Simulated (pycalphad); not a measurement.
## Effect of Zn content in Al-Zn-Sn

Source of the numbers: pycalphad with the COST 507 light-alloy database (1999); pressure 1 atm. These are 1990s assessments: newer ones move some temperatures and phases. Phase fractions are per mole of atoms.

```json
[
 {"alloy": "Al-3.09Zn-0.45Sn (at.%)", "liquidus (K)": "919", "first solid": "FCC_A1", "solidus (K)": "483", "phases at 460 K": "FCC_A1 1.00, BCT_A5 under 0.01"},
 {"alloy": "Al-4.12Zn-0.45Sn (at.%)", "liquidus (K)": "915", "first solid": "FCC_A1", "solidus (K)": "477", "phases at 460 K": "FCC_A1 1.00, BCT_A5 under 0.01"},
 {"alloy": "Al-6.18Zn-0.45Sn (at.%)", "liquidus (K)": "908", "first solid": "FCC_A1", "solidus (K)": "471", "phases at 460 K": "FCC_A1 0.98, HCP_ZN 0.01, BCT_A5 under 0.01"},
 {"alloy": "Al-8.24Zn-0.45Sn (at.%)", "liquidus (K)": "900", "first solid": "FCC_A1", "solidus (K)": "471", "phases at 460 K": "FCC_A1 0.96, HCP_ZN 0.03, BCT_A5 under 0.01"}
]
```

FCC_A1 is fcc; HCP_ZN is hcp (Zn); BCT_A5 is bct (Sn).
